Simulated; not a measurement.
The structure below was handed to an optimiser as a first guess. [C7]+, start arrangement: pentagonal bipyramid.

```xyz
7

C      1.3176     0.0000     0.0000
C      0.4072     1.2531     0.0000
C     -1.0660     0.7745     0.0000
C     -1.0660    -0.7745     0.0000
C      0.4072    -1.2531     0.0000
C      0.0000     0.0000     0.8210
C      0.0000     0.0000    -0.8210
```
Charge +1, spin multiplicity 2.

The numbers are results of PBE0-D3(BJ)/def2-TZVP, unrestricted, not measurements.

After 27 energy evaluations the energy has fallen by 146.7 kcal/mol and the atoms rearrange to a network that is three-dimensional, 9 bonds (3 C with 2 neighbours, 4 C with 3 neighbours). Against the start: No longer counted as bonds: C1–C6 (1.55 → 2.62 Å), C1–C7 (1.55 → 2.62 Å), C2–C6 (1.55 → 2.61 Å), C2–C7 (1.55 → 2.61 Å), C3–C4 (1.55 → 2.22 Å), C5–C6 (1.55 → 2.61 Å), C5–C7 (1.55 → 2.61 Å). The end point (C2v): first-order saddle, 375i cm⁻¹. The lowest imaginary mode moves mainly C7, C6, C4, C3.
Displaced along the imaginary mode, the structure relaxes by a further 97.6 kcal/mol and now the atoms rearrange to a network that is planar, 7 bonds (7 C with 2 neighbours). No longer counted as bonds: C3–C6 (1.55 → 2.06 Å), C4–C7 (1.55 → 2.52 Å). The end point (Cs): not proven a minimum (small imaginary modes left: 19i cm⁻¹).

Final geometry:
```xyz
7

C      1.2767     0.1624     0.2211
C      0.8273     1.3735     0.1298
C     -0.4487     1.2754    -0.0915
C     -0.1642    -1.5561    -0.0124
C      1.1241    -1.1337     0.2080
C     -1.0984    -0.6742    -0.1844
C     -1.5168     0.5526    -0.2705
```

At the end point <S²> = 0.81. The multiplicity was held at 2; other spin states were not compared, and one may lie lower. Bonds are judged by distance (1.2 times the sum of covalent radii, 1.32 for bridging hydrogen, 1.5 where pieces are held stiffly; atoms across a flat four-ring of two O, N, S or halogen bridges, and doubly bridged s-block atoms, are not joined).
